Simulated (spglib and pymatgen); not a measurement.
```
Cu3Sb
1.0
    4.34371     0.00000     0.00000
    0.00000     5.49945     0.00000
    0.00000     0.00000     4.98255
Cu Sb
6 2
Direct
  0.50000   0.00000   0.29668
  0.00000   0.50000   0.70332
  0.00000   0.24825   0.14880
  0.00000   0.75175   0.14880
  0.50000   0.25175   0.85120
  0.50000   0.74825   0.85120
  0.00000   0.00000   0.66001
  0.50000   0.50000   0.33999
```

Question: Give the reciprocal lattice vectors (with 2π) and the volume of the Brillouin zone.

Answer: rows in 1/Å:
```
1.4465  0.0000  0.0000
0.0000  1.1425  0.0000
0.0000  0.0000  1.2610
```

Zone volume 2.084 Å⁻³.

Question: Reduce the Γ-centred 8×6×8 Monkhorst–Pack mesh by symmetry and time reversal: how many points are left?

Answer: 100 of 384.

Coordinates from mp-20900 of the Materials Project (computed, not measured). By spglib and pymatgen, symprec 0.01 Å.
